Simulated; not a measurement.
Input for the program: U-CCSDT(Q)/cc-pV(T+d)Z on AlF (SMILES [F][Al]), 2S+1 = 3, a spin state set in the input, which need not be the lowest, at the other state's geometry. Files ending in .json are basis or fitting sets from the Basis Set Exchange.

Input for the program:
```yaml
crystal:
  periodic: [false, false, false]
  atoms:
    - {symbol: F, position_ang: [-0.00000000, -0.00000000, -0.98777029]}
    - {symbol: Al, position_ang: [0.00000000, 0.00000000, 0.68384097]}
basis:
  gaussian:
    orbitals: cc-pV_T+d_Z.json
magnetization: {spin_polarized: true, initial_magnetization: 2}
correlation: {method: ccsdt_q, electrons: outside_noble_gas}
scf: {omitted_lower_state_checks: [cluster_reference]}
```

The head of its log:

```
WARN dft: RAYON_NUM_THREADS=2 ignored (pool sized by the plan → 2); use --threads N
Functional definition: HF
these checks for a lower state are left out or cut short: cluster_reference
integrals: 0.09 GiB planned
811 factors; integrals over basis functions are off by at most 1.9e-7 eV
mean field: 0.17 GiB planned
mean field evaluation 1: about -9287.3671 eV, gradient 2.0e1 eV
mean field evaluation 2: about -9287.4219 eV, gradient 2.0e1 eV
mean field evaluation 4: about -9289.4108 eV, gradient 2.6e0 eV
mean field evaluation 8: about -9289.5716 eV, gradient 1.6e-1 eV
mean field evaluation 16: about -9289.5721 eV, gradient 2.8e-6 eV
mean field evaluation 32: about -9287.4209 eV, gradient 2.0e1 eV
mean field -9289.57214039 eV, -341.3854794610 hartree, gradient 2.8e-6 eV, S^2 2.001062; 2 other end points of the search recorded, 0 dependent functions left out
6 core orbitals not correlated
reference -9289.57214039 eV, -341.3854794610 hartree; 6, 4 occupied and 57, 59 virtual orbitals, 811 factors
```

Question: Give the final energy of this run.

Answer: -341.6811 hartree (reference determinant -341.3855, T1 diagnostic 0.017).
